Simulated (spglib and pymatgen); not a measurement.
A powder of Pr₅Co₁₉B₆ is hexagonal.

Simulated powder pattern, Cu Kα, λ = 1.54184 Å (kinematic, ideal powder, no thermal factors, no anomalous dispersion; the 18 strongest lines at most, above 1 %, up to 2θ = 90°):

```
2θ (°)  I/Imax (%)
------  ----------
19.95           13
33.72           94
34.92           31
38.01          8.5
38.65          5.5
40.54           95
43.29          7.4
44.62          100
55.45         10.0
61.86           32
67.23           12
69.41           25
70.91           14
73.75           25
82.15         10.0
83.60           14
87.72          9.6
88.46          5.9
```

Question: Index the lines and give the lattice centring and cell parameters.

Answer: Centring P, a = b = 5.1387 Å, c = 16.5702 Å, α = β = 90.00°, γ = 120.00°. Lines: 19.95° (1 0 -1 0), 33.72° (1 0 -1 5), 34.92° (1 1 -2 0), 38.01° (0007), 38.65° (1 1 -2 3), 40.54° (2 0 -2 0), 43.29° (1 0 -1 7), 44.62° (1 1 -2 5), 55.45° (0 0 0 10), 61.86° (2 1 -3 5), 67.23° (1 1 -2 10), 69.41° (3 0 -3 5), 70.91° (2 0 -2 10), 73.75° (2 2 -4 0), 82.15° (2 0 -2 12), 83.60° (3 1 -4 5), 87.72° (4 0 -4 0), 88.46° (3 0 -3 10). The structure behind the pattern has space group P6/mmm (No. 191); the lines alone need not fix it.

Structure: Materials Project mp-542034, relaxed with DFT. Analysis: spglib and pymatgen, 0.01 Å.
